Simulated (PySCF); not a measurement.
Gas-phase reaction: TaCl5 + 5 Br2 → TaBr5 + 5 BrCl

Energies from PySCF, thermal terms from the rigid-rotor harmonic-oscillator model, ideal gas at 1 bar. † marks an energy on the PBE0/def2-TZVP geometry and frequencies. All species are closed-shell singlets. B3LYP is the form with VWN-RPA correlation. Ta: scalar-relativistic def2 core potential, no spin-orbit coupling. Br: all electrons, no relativistic terms. The harmonic model lacks anharmonicity and excited electronic states, which grow with temperature; levels with a mode under 35 cm⁻¹ are left out. Soft modes under 120 cm⁻¹ make the harmonic entropy rough for TaCl5, TaBr5.

ΔH° and ΔS° at 298 K: B3LYP/def2-TZVP† 218 kJ, 31 J/K; BLYP/def2-TZVP† 217 kJ, 31 J/K; PBE0/def2-QZVP† 206 kJ, 31 J/K; r2SCAN/def2-TZVP† 211 kJ, 31 J/K.

Problem. With the heat capacities included, give log10 K (1 bar) at 600, 800, 1400, 1600, 2000 K from B3LYP/def2-TZVP†, BLYP/def2-TZVP†, PBE0/def2-QZVP†, r2SCAN/def2-TZVP†.

Solution. 
```json
[
 {"T (K)": "600", "B3LYP/def2-TZVP†": "-17.4", "BLYP/def2-TZVP†": "-17.3", "PBE0/def2-QZVP†": "-16.3", "r2SCAN/def2-TZVP†": "-16.7"},
 {"T (K)": "800", "B3LYP/def2-TZVP†": "-12.6", "BLYP/def2-TZVP†": "-12.5", "PBE0/def2-QZVP†": "-11.8", "r2SCAN/def2-TZVP†": "-12.1"},
 {"T (K)": "1400", "B3LYP/def2-TZVP†": "-6.5", "BLYP/def2-TZVP†": "-6.5", "PBE0/def2-QZVP†": "-6.0", "r2SCAN/def2-TZVP†": "-6.2"},
 {"T (K)": "1600", "B3LYP/def2-TZVP†": "-5.5", "BLYP/def2-TZVP†": "-5.4", "PBE0/def2-QZVP†": "-5.1", "r2SCAN/def2-TZVP†": "-5.2"},
 {"T (K)": "2000", "B3LYP/def2-TZVP†": "-4.1", "BLYP/def2-TZVP†": "-4.0", "PBE0/def2-QZVP†": "-3.7", "r2SCAN/def2-TZVP†": "-3.9"}
]
```
